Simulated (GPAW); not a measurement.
# S/Ir(110): work function by functional and basis

How far do functional and basis move the work function of S/Ir(110)?

Program: GPAW 26.7.0. Level of theory: GPAW, PAW setups; slab in vacuum, relaxation, in the first sound run; inputs show where later runs differ. Results are calculated unless marked as measured.

## 1. The structure

The cell holds 6 atoms: 5 Ir and 1 S. Cell: a = 3.840 Å, b = 2.715 Å, c = 21.158 Å, α = 90.0°, β = 90.0°, γ = 90.0°. Vacuum lies along c.

As a file:

```cif
data_structure
_symmetry_space_group_name_H-M 'P 1'
_symmetry_Int_Tables_number 1
_cell_length_a 3.8400
_cell_length_b 2.7153
_cell_length_c 21.1584
_cell_angle_alpha 90.000
_cell_angle_beta 90.000
_cell_angle_gamma 90.000
_cell_volume 220.61
loop_
_atom_site_label
_atom_site_type_symbol
_atom_site_fract_x
_atom_site_fract_y
_atom_site_fract_z
_atom_site_occupancy
Ir1 Ir 0.00000 0.00000 0.33084 1
Ir2 Ir 0.50000 0.50000 0.39500 1
Ir3 Ir 0.00000 0.00000 0.45917 1
Ir4 Ir 0.50000 0.50000 0.52333 1
Ir5 Ir 0.00000 0.00000 0.58750 1
S6 S 0.50000 0.00000 0.66916 1
```

## 2. Relaxing the atoms

The atoms are relaxed first, since the surface dipole, and with it the work function, follows the positions of the outer layers. The lowest 3 atoms are held at bulk positions and keep their forces.

The input, run.py:

```python
import json
import numpy as np
from ase import Atoms
from ase.constraints import FixAtoms
from ase.optimize import BFGS
from gpaw import GPAW, PW

slab = Atoms(
    ['Ir', 'Ir', 'Ir', 'Ir', 'Ir', 'S'],
    positions=[
        [0.00000, 0.00000, 7.00000],
        [1.92000, 1.35765, 8.35765],
        [0.00000, 0.00000, 9.71529],
        [1.92000, 1.35765, 11.07294],
        [0.00000, 0.00000, 12.43058],
        [1.92000, 0.00000, 14.15844]],
    cell=[[3.84, 0.0, 0.0], [0.0, 2.71529, 0.0], [0.0, 0.0, 21.15844]],
    pbc=[True, True, False])

slab.calc = GPAW(mode=PW(400), xc='PBE', kpts={'size': (8, 12, 1), 'gamma': True},
                 occupations={'name': 'fermi-dirac', 'width': 0.1}, nbands='160%',
                 convergence={'density': 1e-05}, maxiter=200,
                 poissonsolver={'dipolelayer': 'xy'},
                 symmetry={'tolerance': 1e-3, 'extra_ids': [1, 1, 1, 0, 0, 0]}, txt='slab.txt')
result = {}
slab.set_constraint(FixAtoms([0, 1, 2]))
path = []
opt = BFGS(slab, maxstep=0.2)
opt.attach(lambda: path.append((slab.get_potential_energy(), slab.positions.tolist(), slab.get_forces().tolist())))
result['relaxed'] = bool(opt.run(fmax=0.03, steps=40))
result['path'] = path
energy = slab.get_potential_energy()
fermi = slab.calc.get_fermi_level()
v = slab.calc.get_electrostatic_potential().mean((0, 1)) - fermi
n = slab.calc.get_pseudo_density().mean((0, 1))
L = slab.cell[2, 2]
z = np.arange(len(v)) * L / len(v)
low, high = slab.positions[:, 2].min(), slab.positions[:, 2].max()
below, above = np.interp([low - 4.8, high + 4.8], z, v)
slopes = [np.interp(x, z, np.gradient(v, z)) for x in (low - 4.8, high + 4.8)]
eps = np.array([[slab.calc.get_eigenvalues(k, s) for k in range(len(slab.calc.get_ibz_k_points()))]
                for s in range(slab.calc.get_number_of_spins())]) - fermi
top, bottom = eps[eps < 0].max(), eps[eps > 0].min()
dipole = slab.get_dipole_moment()[2]
print(f'energy {energy:.4f} eV, Fermi level {fermi:.4f} eV, dipole {dipole:.5f} e A')
print(f'potential 4.8 A off the faces, from the Fermi level: lower {below:.4f} eV, upper {above:.4f} eV')
print(f'slope of the potential there: lower {slopes[0]:.5f}, upper {slopes[1]:.5f} eV/A')
print(f'nearest levels on the mesh: {top:.4f} and {bottom:.4f} eV')
print('magnetic moment', round(slab.get_magnetic_moment(), 3))
result.update(energy=energy, fermi=fermi, dipole=dipole, below=below, above=above, slopes=slopes, edges=[top, bottom],
              z=z.tolist(), v=v.tolist(), n=n.tolist(), positions=slab.positions.tolist(),
              forces=slab.get_forces(apply_constraint=False).tolist(), moments=slab.get_magnetic_moments().tolist())
json.dump(result, open('result.json', 'w'))
```

Command:

```bash
$ OMP_NUM_THREADS=1 OPENBLAS_NUM_THREADS=1 python run.py
```

Output:

```text
Step          Energy          fmax
BFGS:    0      -48.266759        1.576989
BFGS:    1      -48.319147        1.454639
BFGS:    2      -48.491333        0.585981
BFGS:    3      -48.503408        0.283352
BFGS:    4      -48.506284        0.270879
BFGS:    5      -48.531748        0.152778
BFGS:    6      -48.536188        0.050127
BFGS:    7      -48.536316        0.026905
energy -48.4180 eV, Fermi level 2.2113 eV, dipole -0.00457 e A
potential 4.8 A off the faces, from the Fermi level: lower 5.0986 eV, upper 5.1764 eV
slope of the potential there: lower -0.00048, upper 0.00020 eV/A
nearest levels on the mesh: -0.0026 and 0.0130 eV
magnetic moment 0.0
```

Elapsed: 33 min, on 1 thread of Arm Neoverse V2, shared host; peak memory 0.36 GiB.

Relaxation path:

| step | energy less that of the first step (eV) | largest force (eV/Å) |
| --- | --- | --- |
| 1 | 0.0000 | 1.5770 |
| 2 | -0.0522 | 1.4546 |
| 3 | -0.2221 | 0.5860 |
| 4 | -0.2348 | 0.2834 |
| 5 | -0.2378 | 0.2709 |
| 6 | -0.2668 | 0.1528 |
| 7 | -0.2701 | 0.0501 |
| 8 | -0.2704 | 0.0269 |

The atoms that moved most (Å):

| atom | dx | dy | dz | length |
| --- | --- | --- | --- | --- |
| S6 | 0.000 | 0.000 | -0.294 | 0.294 |
| Ir5 | 0.000 | 0.000 | 0.023 | 0.023 |

Final coordinates:

```cif
data_structure
_symmetry_space_group_name_H-M 'P 1'
_symmetry_Int_Tables_number 1
_cell_length_a 3.8400
_cell_length_b 2.7153
_cell_length_c 21.1584
_cell_angle_alpha 90.000
_cell_angle_beta 90.000
_cell_angle_gamma 90.000
_cell_volume 220.61
loop_
_atom_site_label
_atom_site_type_symbol
_atom_site_fract_x
_atom_site_fract_y
_atom_site_fract_z
_atom_site_occupancy
Ir1 Ir 0.00000 0.00000 0.33084 1
Ir2 Ir 0.50000 0.50000 0.39500 1
Ir3 Ir 0.00000 0.00000 0.45917 1
Ir4 Ir 0.50000 0.50000 0.52338 1
Ir5 Ir 0.00000 0.00000 0.58861 1
S6 S 0.50000 0.00000 0.65529 1
```

This step gave:

```
dipole along the normal                    : -0.004565 e·Å
levels nearest the Fermi level on the mesh : -0.002563, 0.01295 eV from the Fermi level
upper work function                        : 5.176 eV
lower work function                        : 5.099 eV
```

The electrostatic potential energy of an electron (without an applied field's), less the Fermi level, planar mean oscillates, so the rows of the table below give means over windows of 1.4 Å about each position, cut where the curve ends. Its maxima inside the range that stand out by 2 % of the span (Å: eV): 7.7: -10.2, 9.1: -10.9, 10.4: -10.8, 11.8: -10.2, 13.3: -6.48. Its minima: 7.0: -17.7, 8.3: -18.8, 9.7: -19.0, 11.1: -18.8, 12.4: -18.4, 13.8: -15.6.

Electrostatic potential energy of an electron (without an applied field's), less the Fermi level, planar mean against z; means over each step:

| z (Å) | electrostatic potential energy of an electron (without an applied field's), less the Fermi level, planar mean (eV) |
| --- | --- |
| 0.70 | 5.10 |
| 2.10 | 5.10 |
| 3.50 | 5.09 |
| 4.90 | 4.79 |
| 6.30 | -4.63 |
| 7.70 | -14.4 |
| 9.10 | -15.0 |
| 10.50 | -14.9 |
| 11.90 | -14.4 |
| 13.30 | -11.2 |
| 14.70 | -0.285 |
| 16.10 | 5.10 |
| 17.50 | 5.18 |
| 18.90 | 5.18 |
| 20.30 | 5.17 |

The pseudo valence density, planar mean oscillates, so the rows of the table below give means over windows of 1.4 Å about each position, cut where the curve ends. Its maxima inside the range that stand out by 2 % of the span (Å: e/Å³): 6.9: 1.39, 8.4: 1.48, 9.7: 1.51, 11.0: 1.48, 12.5: 1.44. Its minima: 7.8: 0.713, 9.1: 0.687, 10.4: 0.687, 11.9: 0.694.

The pseudo valence density, planar mean by z; means over each step:

z (Å), pseudo valence density, planar mean (e/Å³) and a bar:
```
     2.10       0.00 
     3.50       0.00 
     4.90       0.01 
     6.30       0.51 ##############
     7.70       1.06 ##############################
     9.10       1.07 ##############################
    10.50       1.07 ##############################
    11.90       1.03 #############################
    13.30       0.61 #################
    14.70       0.18 #####
    16.10       0.00 
    17.50       0.00
```

The relaxation lowered the energy of the cell by 0.270 eV (energies extrapolated to zero smearing; the optimiser's log prints free energies). The largest force left on a free atom is 0.027 eV/Å.

## 3. The slab's potential

With the geometry fixed, the planar mean of the potential gives the vacuum level on each side.

This step: GPAW, PAW setups; slab in vacuum (GPAW 26.7.0).

Changes to run.py since step 2:

```diff
@@ -3,4 +3,2 @@
 from ase import Atoms
-from ase.constraints import FixAtoms
-from ase.optimize import BFGS
 from gpaw import GPAW, PW
@@ -13,5 +11,5 @@
         [0.00000, 0.00000, 9.71529],
-        [1.92000, 1.35765, 11.07294],
-        [0.00000, 0.00000, 12.43058],
-        [1.92000, 0.00000, 14.15844]],
+        [1.92000, 1.35765, 11.07400],
+        [-0.00000, 0.00000, 12.45401],
+        [1.92000, -0.00000, 13.86494]],
     cell=[[3.84, 0.0, 0.0], [0.0, 2.71529, 0.0], [0.0, 0.0, 21.15844]],
@@ -23,10 +21,4 @@
                  poissonsolver={'dipolelayer': 'xy'},
-                 symmetry={'tolerance': 1e-3, 'extra_ids': [1, 1, 1, 0, 0, 0]}, txt='slab.txt')
+                 symmetry={'tolerance': 1e-3}, txt='slab.txt')
 result = {}
-slab.set_constraint(FixAtoms([0, 1, 2]))
-path = []
-opt = BFGS(slab, maxstep=0.2)
-opt.attach(lambda: path.append((slab.get_potential_energy(), slab.positions.tolist(), slab.get_forces().tolist())))
-result['relaxed'] = bool(opt.run(fmax=0.03, steps=40))
-result['path'] = path
 energy = slab.get_potential_energy()
```

Output:

```text
energy -48.4180 eV, Fermi level 2.2114 eV, dipole -0.00441 e A
potential 4.8 A off the faces, from the Fermi level: lower 5.0986 eV, upper 5.1764 eV
slope of the potential there: lower -0.00051, upper 0.00023 eV/A
nearest levels on the mesh: -0.0025 and 0.0129 eV
magnetic moment 0.0
```

The job ended after 4.5 min (1 thread; peak memory 0.35 GiB).

Numbers from this step:

- dipole along the normal: -0.004413 e·Å
- levels nearest the Fermi level on the mesh: -0.002519, 0.01292 eV from the Fermi level

The electrostatic potential energy of an electron (without an applied field's), less the Fermi level, planar mean oscillates, so the rows of the table below give means over windows of 1.4 Å about each position, cut where the curve ends. Its maxima inside the range that stand out by 2 % of the span (Å: eV): 7.7: -10.2, 9.1: -10.9, 10.4: -10.8, 11.8: -10.2, 13.3: -6.48. Its minima: 7.0: -17.7, 8.3: -18.8, 9.7: -19.0, 11.1: -18.8, 12.4: -18.4, 13.8: -15.6.

Electrostatic potential energy of an electron (without an applied field's), less the Fermi level, planar mean against z; means over each step:

(Unchanged from step 2.)

Table of pseudo valence density, planar mean by z:

| z (Å) | pseudo valence density, planar mean (e/Å³) |
| --- | --- |
| 0.00 | 0 |
| 0.65 | 0 |
| 1.08 | 0 |
| 1.73 | 2.3e-6 |
| 2.16 | 6.1e-6 |
| 2.81 | 3.0e-5 |
| 3.45 | 1.6e-4 |
| 3.89 | 4.9e-4 |
| 4.53 | 0.00264 |
| 5.18 | 0.0147 |
| 5.61 | 0.0475 |
| 6.26 | 0.291 |
| 6.69 | 0.956 |
| 7.34 | 1.01 |
| 7.99 | 0.962 |
| 8.42 | 1.48 |
| 9.07 | 0.687 |
| 9.72 | 1.51 |
| 10.15 | 0.863 |
| 10.80 | 1.14 |
| 11.23 | 1.38 |
| 11.87 | 0.694 |
| 12.52 | 1.44 |
| 12.95 | 0.682 |
| 13.60 | 0.444 |
| 14.25 | 0.346 |
| 14.68 | 0.164 |
| 15.33 | 0.0235 |
| 15.76 | 0.00587 |
| 16.41 | 7.7e-4 |
| 17.06 | 1.1e-4 |
| 17.49 | 3.1e-5 |
| 18.14 | 5.3e-6 |
| 18.78 | 0 |
| 19.22 | 0 |
| 19.86 | 0 |
| 20.29 | 0 |
| 20.94 | 0 |

Force by atom:

| atom | x (eV/Å) | y (eV/Å) | z (eV/Å) | size |
| --- | --- | --- | --- | --- |
| Ir1 | 0.00 | 0.00 | 1.20 | 1.20 |
| Ir2 | 0.00 | 0.00 | -0.99 | 0.99 |
| Ir3 | 0.00 | 0.00 | -0.22 | 0.22 |
| Ir4 | 0.00 | 0.00 | 0.03 | 0.03 |
| Ir5 | 0.00 | 0.00 | -0.02 | 0.02 |
| S6 | 0.00 | 0.00 | 0.00 | 0.00 |

The potential is flat to 5.1e-4 eV/Å where it is read, so the vacuum is wide enough.

## 4. Self-consistent run: xc = "vdW-DF2"

The same geometry under vdW-DF2, to see how far the functional moves the levels against the vacuum (the van der Waals functionals take revPBE setups).

Changes to run.py since step 3:

```diff
@@ -17,3 +17,3 @@
 
-slab.calc = GPAW(mode=PW(400), xc='PBE', kpts={'size': (8, 12, 1), 'gamma': True},
+slab.calc = GPAW(mode=PW(400), xc='vdW-DF2', kpts={'size': (8, 12, 1), 'gamma': True},
                  occupations={'name': 'fermi-dirac', 'width': 0.1}, nbands='160%',
```

Output:

```text
energy -851.4374 eV, Fermi level 2.1097 eV, dipole -0.00545 e A
potential 4.8 A off the faces, from the Fermi level: lower 5.4349 eV, upper 5.5307 eV
slope of the potential there: lower -0.00083, upper 0.00031 eV/A
nearest levels on the mesh: -0.0012 and 0.0051 eV
magnetic moment 0.0
```

Run time: 4.8 min. Hardware: 1 thread; peak memory 0.48 GiB.

Numbers from this step:

```
dipole along the normal                    : -0.005447 e·Å
levels nearest the Fermi level on the mesh : -0.001161, 0.005131 eV from the Fermi level
upper work function                        : 5.531 eV
lower work function                        : 5.435 eV
```

The electrostatic potential energy of an electron (without an applied field's), less the Fermi level, planar mean oscillates, so the rows of the table below give means over windows of 1.4 Å about each position, cut where the curve ends. Its maxima inside the range that stand out by 2 % of the span (Å: eV): 7.7: -10.5, 9.1: -11.2, 10.4: -11.1, 11.8: -10.5, 13.3: -6.63. Its minima: 7.0: -17.9, 8.3: -19.1, 9.7: -19.3, 11.1: -19.0, 12.4: -18.7, 13.8: -15.6.

Table of electrostatic potential energy of an electron (without an applied field's), less the Fermi level, planar mean by z; means over each step:

| z (Å) | electrostatic potential energy of an electron (without an applied field's), less the Fermi level, planar mean (eV) |
| --- | --- |
| 0.70 | 5.44 |
| 2.10 | 5.43 |
| 3.50 | 5.42 |
| 4.90 | 5.05 |
| 6.30 | -4.70 |
| 7.70 | -14.7 |
| 9.10 | -15.3 |
| 10.50 | -15.2 |
| 11.90 | -14.7 |
| 13.30 | -11.3 |
| 14.70 | -0.120 |
| 16.10 | 5.43 |
| 17.50 | 5.53 |
| 18.90 | 5.53 |
| 20.30 | 5.53 |

The pseudo valence density, planar mean by z:

| z (Å) | pseudo valence density, planar mean (e/Å³) |
| --- | --- |
| 0.00 | 0 |
| 0.65 | 0 |
| 1.08 | 0 |
| 1.73 | 3.6e-6 |
| 2.16 | 9.5e-6 |
| 2.81 | 4.5e-5 |
| 3.45 | 2.3e-4 |
| 3.89 | 6.8e-4 |
| 4.53 | 0.00328 |
| 5.18 | 0.0161 |
| 5.61 | 0.0488 |
| 6.26 | 0.290 |
| 6.69 | 0.954 |
| 7.34 | 1.01 |
| 7.99 | 0.961 |
| 8.42 | 1.48 |
| 9.07 | 0.687 |
| 9.72 | 1.51 |
| 10.15 | 0.863 |
| 10.80 | 1.14 |
| 11.23 | 1.38 |
| 11.87 | 0.694 |
| 12.52 | 1.44 |
| 12.95 | 0.680 |
| 13.60 | 0.445 |
| 14.25 | 0.347 |
| 14.68 | 0.163 |
| 15.33 | 0.0247 |
| 15.76 | 0.00664 |
| 16.41 | 9.6e-4 |
| 17.06 | 1.4e-4 |
| 17.49 | 4.2e-5 |
| 18.14 | 7.5e-6 |
| 18.78 | 0 |
| 19.22 | 0 |
| 19.86 | 0 |
| 20.29 | 0 |
| 20.94 | 0 |

Force by atom:

| atom | x (eV/Å) | y (eV/Å) | z (eV/Å) | size |
| --- | --- | --- | --- | --- |
| Ir1 | 0.00 | 0.00 | -0.51 | 0.51 |
| Ir2 | 0.00 | 0.00 | -1.48 | 1.48 |
| Ir3 | 0.00 | 0.00 | -0.20 | 0.20 |
| Ir4 | 0.00 | 0.00 | 0.27 | 0.27 |
| Ir5 | 0.00 | 0.00 | 0.71 | 0.71 |
| S6 | 0.00 | 0.00 | 1.22 | 1.22 |

The upper face's work function is 5.531 eV, against 5.176 eV in the first plane-wave PBE run at this geometry.

## 5. Self-consistent run: xc = "revPBE"

The same geometry under revPBE, to see how far the functional moves the levels against the vacuum.

Changes to run.py since step 4:

```diff
@@ -17,3 +17,3 @@
 
-slab.calc = GPAW(mode=PW(400), xc='vdW-DF2', kpts={'size': (8, 12, 1), 'gamma': True},
+slab.calc = GPAW(mode=PW(400), xc='revPBE', kpts={'size': (8, 12, 1), 'gamma': True},
                  occupations={'name': 'fermi-dirac', 'width': 0.1}, nbands='160%',
```

Output:

```text
energy -45.7470 eV, Fermi level 2.2980 eV, dipole -0.00729 e A
potential 4.8 A off the faces, from the Fermi level: lower 4.9611 eV, upper 5.0888 eV
slope of the potential there: lower -0.00056, upper 0.00024 eV/A
nearest levels on the mesh: -0.0008 and 0.0135 eV
magnetic moment 0.0
```

The job ended after 4.7 min (1 thread; peak memory 0.35 GiB).

Numbers from this step:

```
dipole along the normal                    : -0.007289 e·Å
levels nearest the Fermi level on the mesh : -8.33e-4, 0.01347 eV from the Fermi level
upper work function                        : 5.089 eV
lower work function                        : 4.961 eV
```

The electrostatic potential energy of an electron (without an applied field's), less the Fermi level, planar mean oscillates, so the rows of the table below give means over windows of 1.4 Å about each position, cut where the curve ends. Its maxima inside the range that stand out by 2 % of the span (Å: eV): 7.7: -10.3, 9.1: -10.9, 10.4: -10.8, 11.8: -10.3, 13.3: -6.54. Its minima: 7.0: -17.7, 8.3: -18.9, 9.7: -19.0, 11.1: -18.8, 12.4: -18.5, 13.8: -15.7.

Table of electrostatic potential energy of an electron (without an applied field's), less the Fermi level, planar mean by z; means over each step:

| z (Å) | electrostatic potential energy of an electron (without an applied field's), less the Fermi level, planar mean (eV) |
| --- | --- |
| 0.70 | 4.97 |
| 2.10 | 4.96 |
| 3.50 | 4.95 |
| 4.90 | 4.66 |
| 6.30 | -4.71 |
| 7.70 | -14.4 |
| 9.10 | -15.0 |
| 10.50 | -14.9 |
| 11.90 | -14.4 |
| 13.30 | -11.2 |
| 14.70 | -0.355 |
| 16.10 | 5.01 |
| 17.50 | 5.09 |
| 18.90 | 5.09 |
| 20.30 | 5.09 |

The upper face's work function is 5.089 eV, against 5.176 eV in the first plane-wave PBE run at this geometry.

## 6. Self-consistent run: xc = "LDA"

The same geometry under LDA, to see how far the functional moves the levels against the vacuum.

Changes to run.py since step 5:

```diff
@@ -17,3 +17,3 @@
 
-slab.calc = GPAW(mode=PW(400), xc='revPBE', kpts={'size': (8, 12, 1), 'gamma': True},
+slab.calc = GPAW(mode=PW(400), xc='LDA', kpts={'size': (8, 12, 1), 'gamma': True},
                  occupations={'name': 'fermi-dirac', 'width': 0.1}, nbands='160%',
```

Output:

```text
energy -55.8035 eV, Fermi level 1.9111 eV, dipole 0.00298 e A
potential 4.8 A off the faces, from the Fermi level: lower 5.4508 eV, upper 5.4002 eV
slope of the potential there: lower -0.00041, upper 0.00022 eV/A
nearest levels on the mesh: -0.0055 and 0.0074 eV
magnetic moment 0.0
```

It took 4.5 min on 1 thread; peak memory 0.35 GiB.

Numbers from this step:

```yaml
dipole_along_the_normal: 0.002984 e·Å
levels_nearest_the_fermi_level_on_the_mesh: -0.005489, 0.007420 eV from the Fermi level
upper_work_function: 5.400 eV
lower_work_function: 5.451 eV
```

The electrostatic potential energy of an electron (without an applied field's), less the Fermi level, planar mean oscillates, so the rows of the table below give means over windows of 1.4 Å about each position, cut where the curve ends. Its maxima inside the range that stand out by 2 % of the span (Å: eV): 7.7: -9.85, 9.1: -10.5, 10.4: -10.4, 11.8: -9.85, 13.3: -6.21. Its minima: 7.0: -17.4, 8.3: -18.5, 9.7: -18.7, 11.1: -18.4, 12.4: -18.1, 13.8: -15.3.

Electrostatic potential energy of an electron (without an applied field's), less the Fermi level, planar mean against z; means over each step:

| z (Å) | electrostatic potential energy of an electron (without an applied field's), less the Fermi level, planar mean (eV) |
| --- | --- |
| 0.70 | 5.45 |
| 2.10 | 5.45 |
| 3.50 | 5.44 |
| 4.90 | 5.15 |
| 6.30 | -4.30 |
| 7.70 | -14.1 |
| 9.10 | -14.6 |
| 10.50 | -14.5 |
| 11.90 | -14.0 |
| 13.30 | -10.9 |
| 14.70 | -0.0714 |
| 16.10 | 5.32 |
| 17.50 | 5.40 |
| 18.90 | 5.40 |
| 20.30 | 5.40 |

The upper face's work function is 5.400 eV, against 5.176 eV in the first plane-wave PBE run at this geometry.

## 7. Self-consistent run: xc = "RPBE"

The same geometry under RPBE, to see how far the functional moves the levels against the vacuum.

Changes to run.py since step 6:

```diff
@@ -17,3 +17,3 @@
 
-slab.calc = GPAW(mode=PW(400), xc='LDA', kpts={'size': (8, 12, 1), 'gamma': True},
+slab.calc = GPAW(mode=PW(400), xc='RPBE', kpts={'size': (8, 12, 1), 'gamma': True},
                  occupations={'name': 'fermi-dirac', 'width': 0.1}, nbands='160%',
```

Output:

```text
energy -45.1613 eV, Fermi level 2.3113 eV, dipole -0.00859 e A
potential 4.8 A off the faces, from the Fermi level: lower 4.9440 eV, upper 5.0943 eV
slope of the potential there: lower -0.00059, upper 0.00024 eV/A
nearest levels on the mesh: -0.0038 and 0.0003 eV
magnetic moment 0.0
```

The job ended after 4.5 min (1 thread; peak memory 0.35 GiB).

Numbers from this step:

```yaml
dipole_along_the_normal: -0.008587 e·Å
levels_nearest_the_fermi_level_on_the_mesh: -0.003785, 3.33e-4 eV from the Fermi level
upper_work_function: 5.094 eV
lower_work_function: 4.944 eV
```

The upper face's work function is 5.094 eV, against 5.176 eV in the first plane-wave PBE run at this geometry.

[end of part 1 of 2]

[Logs are printed without paths, hosts, clocks, repeated set-up lines and the standing remarks that a program may print on its own settings, such as how far it seeks lower states.]

[Hosts, paths, dates, database ids (printed as entryN), source tags and the programs' standing remarks are cut or masked in the printed files.]
